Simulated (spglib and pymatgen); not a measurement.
Space group P4/mbm (No. 127); a = b = 7.229 Å, c = 3.653 Å, α = β = γ = 90.00°

```csv
atom,site,symmetry,x,y,z
Tm,4h,m.2m,0.1702,0.3298,0.5000
Mg,2a,4/m..,0.0000,0.0000,0.0000
Ni,4g,m.2m,0.3783,0.1217,0.0000
```

Problem. Generate every atomic position in the conventional cell.

Solution. 10 atoms, in fractional coordinates:

```csv
atom,x,y,z
Tm,0.1702,0.3298,0.5000
Tm,0.3298,0.8298,0.5000
Tm,0.6702,0.1702,0.5000
Tm,0.8298,0.6702,0.5000
Mg,0.0000,0.0000,0.0000
Mg,0.5000,0.5000,0.0000
Ni,0.1217,0.6217,0.0000
Ni,0.3783,0.1217,0.0000
Ni,0.6217,0.8783,0.0000
Ni,0.8783,0.3783,0.0000
```

The structure is the DFT-relaxed one (GGA, GGA+U or r2SCAN) of Materials Project entry mp-1206769. (spglib and pymatgen; tolerance 0.01 Å.)
